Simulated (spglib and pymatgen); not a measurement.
Space group Pm-3m (No. 221); a = b = c = 3.763 Å, α = β = γ = 90.00°

```tsv
atom	site	symmetry	x	y	z
Dy	1a	m-3m	0.0000	0.0000	0.0000
Tl	1b	m-3m	0.5000	0.5000	0.5000
```

The cell is strained by +2 % along [010]; perpendicular directions and fractional coordinates are kept.

Q: What space group results, and how do the sites split?

A: Tetragonal, point group 4/mmm (order 16, from 48), Pearson symbol tP2. Geometry alone; nothing is said of energy. Sites in one of the equivalent settings:

Space group P4/mmm (No. 123); a = b = 3.7629 Å, c = 3.8382 Å, α = β = γ = 90.00°

```tsv
atom	site	symmetry	x	y	z
Dy	1a	4/mmm	0.0000	0.0000	0.0000
Tl	1d	4/mmm	0.5000	0.5000	0.5000
```

Structure: Materials Project mp-11374, relaxed with DFT. By spglib and pymatgen, symprec 0.01 Å.
